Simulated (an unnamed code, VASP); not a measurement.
# Sn2Ge in two plane-wave programs, part 2 of 2

Aim: how closely do two programs agree when they are given the same cell, functional and k mesh? The cell is generated by rule, not measured, and may not be a known phase. The cell is taken from a series of runs on this material, whose earlier steps may have relaxed, scaled, displaced or heated it; both programs get it as it stands.

VASP 6.6.1 and the unnamed code.

So far. Step 2 (VASP: single point, LDA, pair 1): The run ends at a pressure of -0.51 GPa, with forces up to 0.62 eV/Å. Step 3 (unnamed code: single point, LDA, pair 1): The run ends at a pressure of -0.48 GPa, with forces up to 0.62 eV/Å.

The structure was built from a prototype and need not be the compound's stable phase.

## Step 5: unnamed code: single point, LDA, pair 2

Level of this step: the unnamed code beside VASP: Kohn-Sham DFT, plane waves, LDA (unnamed code).

A single point takes one fixed geometry, so differences don't come from the geometry; what else differs is listed under the comparison.

The cell is taken from a series of runs on this material, whose earlier steps may have relaxed, scaled, displaced or heated it; both programs get it as it stands.

input.yaml

```yaml
crystal:
  lattice:
    - [5.87551948, 0.0, 0.0]
    - [0.0, 5.87551948, 0.0]
    - [0.0, 0.0, 11.75103896]
  atoms:
    - { symbol: Ge, position: [0.0, 0.0, 0.5] }
    - { symbol: Ge, position: [0.0, 0.0, 0.0] }
    - { symbol: Ge, position: [0.5, 0.5, 0.25] }
    - { symbol: Ge, position: [0.5, 0.5, 0.75] }
    - { symbol: Sn, position: [0.2513709938, 0.2486290062, 0.125] }
    - { symbol: Sn, position: [0.2486290062, 0.2513709938, 0.625] }
    - { symbol: Sn, position: [0.7486290062, 0.7513709938, 0.125] }
    - { symbol: Sn, position: [0.7513709938, 0.7486290062, 0.625] }
    - { symbol: Sn, position: [0.7548139184, 0.2548139184, 0.375] }
    - { symbol: Sn, position: [0.7451860816, 0.2451860816, 0.875] }
    - { symbol: Sn, position: [0.2451860816, 0.7451860816, 0.375] }
    - { symbol: Sn, position: [0.2548139184, 0.7548139184, 0.875] }
kpoints:
  mp_grid: { grid: [6, 6, 4] }
hamiltonian:
  xc: lda
scf:
  occupations: { method: methfessel_paxton, width: 0.2 }
output:
  forces: true
  stress: true
  eigenvalues: true
```

Run with:

```sh
$ dft run input.yaml --threads 8 --pin off --max-ram 14336MiB --backend cpu --events-out ev --progress --plain --runs-dir out
```

Numbers of over 12 decimals in the logs are rounded to 6 here.

The program printed:

```text
[...]
Crystal: 12 atoms, lattice volume = 405.666 Å³
Basis set: ecut = 420 eV, 7891 PW (Γ)
Bands: 101, of which v1, the nominal top of the filled ones, is band 84 counted from 1 (83 counted from 0)
Symmetry: 4 space group operations
[...]
k-points: 39 of 144 (time reversal used)
[...]
k-point 0: bands = [... 80 lower, 5.3873, 6.1777, 6.1785, 6.7448, 6.7478, 7.0158, 7.0280, 7.2826, ... 13 higher]
  k-point 1: bands = [... 80 lower, 5.5381, 5.9142, 5.9384, 6.7061, 6.7079, 7.0642, 7.0645, 7.1060, ... 13 higher]
  k-point 2: bands = [... 80 lower, 5.0735, 5.0735, 6.5511, 6.5511, 6.7403, 6.7403, 6.8175, 6.8175, ... 13 higher]
  k-point 38: bands = [... 80 lower, 5.7127, 5.7127, 6.5670, 6.5670, 7.3754, 7.3754, 8.0010, 8.0010, ... 13 higher]
[key lines of the parts left out:]
SCF converged after 8 iterations
Free energy (F): -63889.594457 eV
Fermi energy:    6.372329 eV
P = ⅓ Tr σ = 0.0691 GPa (0.691 kbar)
```

Run time: 21 s. Hardware: 8 threads of Arm Neoverse V2, shared host; peak memory 2.3 GiB.

The run ends at a pressure of 0.07 GPa, with forces up to 0.14 eV/Å.

## Step 6: VASP: single point, LDA, pair 2

The same cell, functional (in two slightly different forms), mesh and smearing now go to VASP, with its own data sets.

INCAR

```
SYSTEM = Sn2Ge
PREC = Accurate
ENCUT = 500
EDIFF = 1E-06
NELM = 120
ISMEAR = 1
SIGMA = 0.2
LREAL = .FALSE.
ALGO = Normal
GGA = CA
NBANDS = 104
LORBIT = 11
LWAVE = .FALSE.
LCHARG = .FALSE.
ISIF = 2
LASPH = .TRUE.
GGA_COMPAT = .FALSE.
KPAR = 2
```

POSCAR

```
Sn2Ge
1.0
    5.8755194800      0.0000000000      0.0000000000
    0.0000000000      5.8755194800      0.0000000000
    0.0000000000      0.0000000000     11.7510389600
Ge Sn
4 8
Direct
    0.0000000000      0.0000000000      0.5000000000
    0.0000000000      0.0000000000      0.0000000000
    0.5000000000      0.5000000000      0.2500000000
    0.5000000000      0.5000000000      0.7500000000
    0.2513709938      0.2486290062      0.1250000000
    0.2486290062      0.2513709938      0.6250000000
    0.7486290062      0.7513709938      0.1250000000
    0.7513709938      0.7486290062      0.6250000000
    0.7548139184      0.2548139184      0.3750000000
    0.7451860816      0.2451860816      0.8750000000
    0.2451860816      0.7451860816      0.3750000000
    0.2548139184      0.7548139184      0.8750000000
```

KPOINTS

```
Automatic mesh
0
Gamma
6 6 4
0 0 0
```

PAW data sets: Ge_d and Sn_d (LDA family, release 64).

Run with:

```sh
$ mpirun -np 2 vasp_std
```

The program printed:

```text
[... set-up lines as in an earlier step ...]
 entering main loop
       N       E                     dE             d eps       ncg     rms          rms(c)
DAV:   1     0.215801888507E+04    0.21580E+04   -0.76807E+04  9736   0.291E+03
DAV:   2     0.465910896447E+03   -0.16921E+04   -0.16286E+04  8112   0.917E+02
DAV:   3     0.551752870068E+01   -0.46039E+03   -0.44658E+03  8328   0.283E+02
DAV:   4    -0.458402063019E+02   -0.51358E+02   -0.49751E+02  9224   0.101E+02
[...]
DAV:  13    -0.471182623258E+02   -0.40249E-05   -0.61057E-05  9312   0.693E-02    0.464E-03
DAV:  14    -0.471182645913E+02   -0.22655E-05   -0.27961E-05  6856   0.266E-02    0.275E-03
DAV:  15    -0.471182642231E+02    0.36826E-06   -0.26172E-06  6472   0.300E-02
   1 F= -.47118264E+02 E0= -.47120207E+02  d E =0.582702E-02
```

OUTCAR, selected parts (step 6):

```text
  Total        0.2326769      0.2326769     -0.3494568      0.0227126      0.0000000      0.0000000
  in kB        0.9189565      0.9189565     -1.3801785      0.0897032      0.0000000      0.0000000
  external PRESSURE =       0.1525782 kB  Pullay stress =       0.0000000 kB

 POSITION                                       TOTAL-FORCE (eV/Angst)
 -----------------------------------------------------------------------------------
      0.00000      0.00000      5.87552         0.000000      0.000000     -0.002016
      0.00000      0.00000      0.00000         0.000000      0.000000     -0.002016
      2.93776      2.93776      2.93776         0.000000      0.000000      0.002013
      2.93776      2.93776      8.81328         0.000000      0.000000      0.002013
      1.47694      1.46082      1.46888         0.028558     -0.028273     -0.000404
      1.46082      1.47694      7.34440        -0.028273      0.028558     -0.000404
      4.39858      4.41469      1.46888        -0.028558      0.028273     -0.000404
      4.41469      4.39858      7.34440         0.028273     -0.028558     -0.000404
      4.43492      1.49716      4.40664         0.096693      0.096980      0.000405
      4.37836      1.44060     10.28216        -0.096980     -0.096693      0.000405
      1.44060      4.37836      4.40664        -0.096693     -0.096980      0.000405
      1.49716      4.43492     10.28216         0.096980      0.096693      0.000405
 -----------------------------------------------------------------------------------
    total drift:                                0.000000      0.000000      0.000004

  FREE ENERGIE OF THE ION-ELECTRON SYSTEM (eV)
  ---------------------------------------------------
  free  energy   TOTEN  =       -47.1182642231 eV

  energy  without entropy=      -47.1240912421  energy(sigma->0) =      -47.12020656

[... 2 parts as in an earlier step ...]

[... 1 further part left out ...]
[key lines of the parts left out:]
E-fermi :   4.1390
```

The run ends at a pressure of 0.02 GPa, with forces up to 0.14 eV/Å.

## Step 7: Comparison

Both answers:

```csv
quantity,unnamed code,VASP,difference
pressure (GPa),0.07,0.02,+0.05
```

Forces on 7 of the 12 atoms, those with the largest forces and the largest differences (eV/Å; atoms numbered as in POSCAR):

```csv
atom,"unnamed code x, y, z","VASP x, y, z"
Sn6,"-0.028, 0.028, 0.000","-0.028, 0.029, 0.000"
Sn7,"-0.028, 0.028, 0.000","-0.029, 0.028, 0.000"
Sn8,"0.028, -0.028, 0.000","0.028, -0.029, 0.000"
Sn9,"0.096, 0.097, 0.000","0.097, 0.097, 0.000"
Sn10,"-0.097, -0.096, 0.000","-0.097, -0.097, 0.000"
Sn11,"-0.096, -0.097, 0.000","-0.097, -0.097, 0.000"
Sn12,"0.097, 0.096, 0.000","0.097, 0.097, 0.000"
```

The forces differ by 0.3 meV/Å r.m.s., which is 0.7 % of the r.m.s. force of 0.048 eV/Å (both taken over all components).

## Step 8: unnamed code: single point, LDA, pair 3

With cell and atoms fixed, the geometry can't cause a difference; cores, projectors, grids and the points listed under the comparison can.

The cell is taken from a series of runs on this material, whose earlier steps may have relaxed, scaled, displaced or heated it; both programs get it as it stands.

input.yaml

```yaml
crystal:
  lattice:
    - [5.87551948, 0.0, 0.0]
    - [0.0, 5.87551948, 0.0]
    - [0.0, 0.0, 11.75103896]
  atoms:
    - { symbol: Ge, position: [0.0, 0.0, 0.5] }
    - { symbol: Ge, position: [0.0, 0.0, 0.0] }
    - { symbol: Ge, position: [0.5, 0.5, 0.25] }
    - { symbol: Ge, position: [0.5, 0.5, 0.75] }
    - { symbol: Sn, position: [0.2527419875, 0.2472580125, 0.125] }
    - { symbol: Sn, position: [0.2472580125, 0.2527419875, 0.625] }
    - { symbol: Sn, position: [0.7472580125, 0.7527419875, 0.125] }
    - { symbol: Sn, position: [0.7527419875, 0.7472580125, 0.625] }
    - { symbol: Sn, position: [0.7596278368, 0.2596278368, 0.375] }
    - { symbol: Sn, position: [0.7403721632, 0.2403721632, 0.875] }
    - { symbol: Sn, position: [0.2403721632, 0.7403721632, 0.375] }
    - { symbol: Sn, position: [0.2596278368, 0.7596278368, 0.875] }
kpoints:
  mp_grid: { grid: [6, 6, 4] }
hamiltonian:
  xc: lda
scf:
  occupations: { method: methfessel_paxton, width: 0.2 }
output:
  forces: true
  stress: true
  eigenvalues: true
```

Run with:

```sh
$ dft run input.yaml --threads 8 --pin off --max-ram 14336MiB --backend cpu --events-out ev --progress --plain --runs-dir out
```

The program printed:

```text
[...]
Crystal: 12 atoms, lattice volume = 405.666 Å³
Basis set: ecut = 420 eV, 7891 PW (Γ)
Bands: 101, of which v1, the nominal top of the filled ones, is band 84 counted from 1 (83 counted from 0)
Symmetry: 4 space group operations
[...]
k-points: 39 of 144 (time reversal used)
[...]
k-point 0: bands = [... 80 lower, 5.3931, 6.1787, 6.1818, 6.7436, 6.7555, 6.9807, 7.0255, 7.2334, ... 13 higher]
  k-point 1: bands = [... 80 lower, 5.5380, 5.9161, 5.9374, 6.6978, 6.7047, 7.0714, 7.0722, 7.0750, ... 13 higher]
  k-point 2: bands = [... 80 lower, 5.0885, 5.0885, 6.5472, 6.5472, 6.7041, 6.7041, 6.8588, 6.8588, ... 13 higher]
  k-point 38: bands = [... 80 lower, 5.7157, 5.7157, 6.5686, 6.5686, 7.3752, 7.3752, 7.9718, 7.9718, ... 13 higher]
[key lines of the parts left out:]
SCF converged after 8 iterations
Free energy (F): -63889.629586 eV
Fermi energy:    6.375883 eV
P = ⅓ Tr σ = 0.0615 GPa (0.615 kbar)
```

The job ended after 21 s (8 threads of Arm Neoverse V2, shared host; peak memory 2.3 GiB).

The run ends at a pressure of 0.06 GPa, with forces up to 0.27 eV/Å.

## Step 9: VASP: single point, LDA, pair 3

The same cell, functional (in two slightly different forms), mesh and smearing now go to VASP, with its own data sets.

INCAR is that of step 6.

POSCAR

```
Sn2Ge
1.0
    5.8755194800      0.0000000000      0.0000000000
    0.0000000000      5.8755194800      0.0000000000
    0.0000000000      0.0000000000     11.7510389600
Ge Sn
4 8
Direct
    0.0000000000      0.0000000000      0.5000000000
    0.0000000000      0.0000000000      0.0000000000
    0.5000000000      0.5000000000      0.2500000000
    0.5000000000      0.5000000000      0.7500000000
    0.2527419875      0.2472580125      0.1250000000
    0.2472580125      0.2527419875      0.6250000000
    0.7472580125      0.7527419875      0.1250000000
    0.7527419875      0.7472580125      0.6250000000
    0.7596278368      0.2596278368      0.3750000000
    0.7403721632      0.2403721632      0.8750000000
    0.2403721632      0.7403721632      0.3750000000
    0.2596278368      0.7596278368      0.8750000000
```

KPOINTS is that of step 6.

Run with:

```sh
$ mpirun -np 2 vasp_std
```

The program printed:

```text
[... set-up lines as in an earlier step ...]
 entering main loop
       N       E                     dE             d eps       ncg     rms          rms(c)
DAV:   1     0.215707442530E+04    0.21571E+04   -0.76913E+04  9840   0.291E+03
DAV:   2     0.463939962781E+03   -0.16931E+04   -0.16314E+04  8112   0.918E+02
DAV:   3     0.511813747516E+01   -0.45882E+03   -0.44502E+03  8376   0.283E+02
DAV:   4    -0.459481739095E+02   -0.51066E+02   -0.49566E+02  9264   0.101E+02
[...]
DAV:  13    -0.471533892044E+02   -0.28824E-05   -0.50651E-05  9400   0.723E-02    0.467E-03
DAV:  14    -0.471533916491E+02   -0.24448E-05   -0.29231E-05  7312   0.249E-02    0.275E-03
DAV:  15    -0.471533912433E+02    0.40589E-06   -0.21159E-06  5984   0.271E-02
   1 F= -.47153391E+02 E0= -.47154924E+02  d E =0.459902E-02
```

From OUTCAR (step 9):

```text
  Total        0.1828589      0.1828589     -0.2888898      0.0799377      0.0000000      0.0000000
  in kB        0.7222008      0.7222008     -1.1409694      0.3157138      0.0000000      0.0000000
  external PRESSURE =       0.1011441 kB  Pullay stress =       0.0000000 kB

 POSITION                                       TOTAL-FORCE (eV/Angst)
 -----------------------------------------------------------------------------------
      0.00000      0.00000      5.87552         0.000000      0.000000     -0.007353
      0.00000      0.00000      0.00000         0.000000      0.000000     -0.007353
      2.93776      2.93776      2.93776         0.000000      0.000000      0.007310
      2.93776      2.93776      8.81328         0.000000      0.000000      0.007310
      1.48499      1.45277      1.46888         0.057169     -0.056011     -0.001532
      1.45277      1.48499      7.34440        -0.056011      0.057169     -0.001532
      4.39053      4.42275      1.46888        -0.057169      0.056011     -0.001532
      4.42275      4.39053      7.34440         0.056011     -0.057169     -0.001532
      4.46321      1.52545      4.40664         0.188736      0.189939      0.001553
      4.35007      1.41231     10.28216        -0.189939     -0.188736      0.001553
      1.41231      4.35007      4.40664        -0.188736     -0.189939      0.001553
      1.52545      4.46321     10.28216         0.189939      0.188736      0.001553
 -----------------------------------------------------------------------------------
    total drift:                               -0.000000     -0.000000      0.000006

  FREE ENERGIE OF THE ION-ELECTRON SYSTEM (eV)
  ---------------------------------------------------
  free  energy   TOTEN  =       -47.1533912433 eV

  energy  without entropy=      -47.1579902677  energy(sigma->0) =      -47.15492425

[... 2 parts as in an earlier step ...]

[... 1 further part left out ...]
[key lines of the parts left out:]
E-fermi :   4.1425
```

The run ends at a pressure of 0.01 GPa, with forces up to 0.27 eV/Å.

## Step 10: Side by side

Compared:

| quantity | unnamed code | VASP | difference |
| --- | --- | --- | --- |
| pressure (GPa) | 0.06 | 0.01 | +0.05 |

Forces on 7 of the 12 atoms, those with the largest forces and the largest differences (eV/Å; atoms numbered as in POSCAR):

```
atom        unnamed x, y, z           VASP x, y, z
 Sn6  -0.055, 0.056, -0.001  -0.056, 0.057, -0.002
 Sn7  -0.056, 0.055, -0.001  -0.057, 0.056, -0.002
 Sn8  0.055, -0.056, -0.001  0.056, -0.057, -0.002
 Sn9    0.189, 0.190, 0.001    0.189, 0.190, 0.002
Sn10  -0.190, -0.189, 0.001  -0.190, -0.189, 0.002
Sn11  -0.189, -0.190, 0.001  -0.189, -0.190, 0.002
Sn12    0.190, 0.189, 0.001    0.190, 0.189, 0.002
```

The forces differ by 0.3 meV/Å r.m.s., which is 0.4 % of the r.m.s. force of 0.093 eV/Å (both taken over all components).

## Step 11: Outcome

```yaml
r_m_s_force_difference_single_point_lda_pair_1: 0.50 % of the r.m.s. force
r_m_s_force_difference_single_point_lda_pair_2: 0.34 meV/Å
r_m_s_force_difference_single_point_lda_pair_3: 0.33 meV/Å
```

The r.m.s. force difference is 0.50 % of the r.m.s. force (single point, LDA, pair 1), within the 3 % picked in this series as the mark of a large difference. Such differences can come from data sets, numerical settings and the points named under the comparisons, not from the functional's error against experiment.

[Lines on the potential files, build, host, timing and source positions are cut from VASP's logs without a mark.]

[Logs are printed without paths, hosts, clocks, repeated set-up lines and the standing remarks that a program may print on its own settings, such as how far it seeks lower states.]

[Hosts, paths, dates, database ids (printed as entryN), source tags and the programs' standing remarks are cut or masked in the printed files.]

[VASP runs that did not converge can be left out without a line of their own.]
